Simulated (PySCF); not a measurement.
Gas-phase reaction: 3 SiCl + 2 SiH3 + SiCl3 ⇌ 6 SiHCl

Method: PySCF energies (xtb for GFN2) plus ideal-gas RRHO corrections (1 bar). † marks an energy on the PBE0/def2-TZVP geometry and frequencies; other levels use their own. CCSD(T) freezes the core. 6-31G* has spherical d functions here. Open shells (unrestricted): SiCl (multiplicity 2), SiH3 (multiplicity 2), SiCl3 (multiplicity 2); the rest are closed-shell singlets. GFN2 has no spin-polarisation term. Spin-orbit splitting is ignored; it lowers the true energy and changes the entropy of SiCl. B3LYP is the form with VWN-RPA correlation. SiHCl: computed as isolated molecules; such fragments, hydroxides, amides, oligomers or adducts are transient or little studied in the gas. CCSD(T) isn't extrapolated to the basis-set limit.

```json
[
 {"level": "B3LYP/6-31G*", "ΔH°(298 K), kJ": "?"},
 {"level": "CCSD(T)/def2-SVP†", "ΔH°(298 K), kJ": "?"},
 {"level": "CCSD(T)/def2-TZVPP†", "ΔH°(298 K), kJ": "-157"},
 {"level": "GFN2-xTB", "ΔH°(298 K), kJ": "-362"},
 {"level": "HF/6-31G*", "ΔH°(298 K), kJ": "30"},
 {"level": "M06-2X/def2-TZVP†", "ΔH°(298 K), kJ": "-156"},
 {"level": "PBE0/def2-SVP†", "ΔH°(298 K), kJ": "?"},
 {"level": "r2SCAN/def2-TZVP†", "ΔH°(298 K), kJ": "?"},
 {"level": "LDA/def2-TZVP†", "ΔH°(298 K), kJ": "-157"},
 {"level": "ωB97M-V/def2-TZVP†", "ΔH°(298 K), kJ": "-206"}
]
```

### Question
What belongs in the gaps?

### Answer

- B3LYP/6-31G*, ΔH°(298 K), kJ: -142
- CCSD(T)/def2-SVP†, ΔH°(298 K), kJ: -138
- PBE0/def2-SVP†, ΔH°(298 K), kJ: -87
- r2SCAN/def2-TZVP†, ΔH°(298 K), kJ: -42
